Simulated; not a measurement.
The gradient vanishes at this geometry of Al2(mu-H)2(Me)4.

```xyz
20

Al    -0.0592     0.9630    -0.8891
Al     0.0540    -0.9628     0.8896
H     -1.1069     0.2059     0.2934
C      0.4453     2.7521    -0.2735
H      1.3208     3.1300    -0.8280
H      0.6993     2.7747     0.7983
H     -0.3720     3.4750    -0.4348
C     -0.6345     0.4583    -2.6914
H      0.1423     0.6946    -3.4379
H     -1.5422     1.0100    -2.9886
H     -0.8590    -0.6169    -2.7781
H      1.1006    -0.2065    -0.2938
C      0.6246    -0.4544     2.6924
H      1.5280    -1.0095     2.9961
H     -0.1570    -0.6839     3.4361
H      0.8538     0.6200     2.7761
C     -0.4358    -2.7556     0.2730
H      0.4218    -3.4460     0.3415
H     -0.7819    -2.7635    -0.7729
H     -1.2420    -3.1845     0.8915
```
Charge 0, spin multiplicity 1.

Question: Is this stationary point a minimum or a saddle point for PBE0/def2-SVP, restricted? Give the evidence from the Hessian.

Answer: Minimum. Modes (cm⁻¹): 55, 77, 91, 94, 97, 100, 131, 159, 160, 161, 176, 330, 535, 566, 569, 592, 606, 624, 646, 687, 701, 706, 720, 751, 752, 854, 1209, 1210, 1214, 1215, 1284, 1379, 1418, 1419, 1421, 1422, 1424, 1428, 1432, 1432, 1467, 1513, 3045, 3045, 3046, 3046, 3141, 3141, 3142, 3142, 3151, 3152, 3152, 3152.
